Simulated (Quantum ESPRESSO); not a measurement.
```
CELL_PARAMETERS angstrom
      5.43626     0.00000     0.00000
      0.00000     5.43626     0.00000
      0.00000     0.00000     5.27479
ATOMIC_POSITIONS crystal
  Ca 0.00000 0.50000 0.50000
  Ca 0.50000 0.00000 0.50000
  Ca 0.50000 0.50000 0.00000
  Sb 0.00000 0.00000 0.00000
  P  0.50000 0.50000 0.50000
```
The cell was made here from a computed Materials Project entry: strained by -2 % along the cube axis and by +1 % across it, atoms relaxed (PBE without dispersion, pw.x of a modified build of Quantum ESPRESSO, symmetry kept). The parent is Ca3SbP in Pm-3m; whether this form has been observed was not checked. Stability against distortions was not tested.

A lattice sum over point charges, one formal value an element (Ca +2, Sb -3, P -3), with no Sternheimer factor, costs far less than a self-consistent run. Taken along the main axis of each site's self-consistent tensor, it gives:

| site | V along that axis, point charges (a.u.) |
|---|---|
| Ca1 (atoms 1, 2) | -0.041 |
| Ca2 (atom 3) | -0.052 |
| Sb (atom 4) | -0.001 |
| P (atom 5) | 0.006 |

Task: How do the values of the PAW reconstruction of the field gradient on a scalar-relativistic PBE ground state (Quantum ESPRESSO, JTH datasets) compare?

Result: 
| site | Vzz, PAW (a.u.) | PAW over point charges |
|---|---|---|
| Ca1 | -0.779 | 19 |
| Ca2 | -0.960 | 18 |
| Sb | -0.257 | – |
| P | -0.111 | -18 |
Along that axis the sign differs on P.  Cores are frozen. Ca, Sb, P had no test against all-electron runs. Spin–orbit coupling is left out, a limit on Sb.
